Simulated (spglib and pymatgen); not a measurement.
Film: CuHgSI, Pna2₁ (No. 33), a = 7.2102 Å, b = 8.5118 Å, c = 7.0847 Å, α = β = γ = 90.00°.

Substrate: Al2O3, R-3c, hexagonal axes (No. 167), a = b = 4.8050 Å, c = 13.1162 Å, α = β = 90.00°, γ = 120.00°; face (001).

### Question
How well do low-index faces of CuHgSI match Al2O3 (001)? Give a small common cell within about 3 % in length and 1 % in angle.

### Answer
One answer among several that fit: lattice matching after Zur and McGill, cells up to 250 Å², about 3 % in length and 1 % in angle, strain as put on the film; geometry alone, chemistry at the interface ignored.

```tsv
film face	film meshes	substrate meshes	area (Å²)	side 1 (Å)	side 2 (Å)	angle (°)	strain 1 (%)	strain 2 (%)
(100)	2	6	120.0	8.32	14.42	90.0	-2.2	+1.7
(010)	none	–	–	–	–	–	–	–
(001)	2	6	120.0	8.32	14.42	90.0	-2.2	-0.0
(110)	none	–	–	–	–	–	–	–
```

Al2O3: Coordinates from mp-1143 of the Materials Project (computed, not measured).

Coordinates from mp-542426 of the Materials Project (computed, not measured). Worked out with spglib and pymatgen to 0.01 Å.
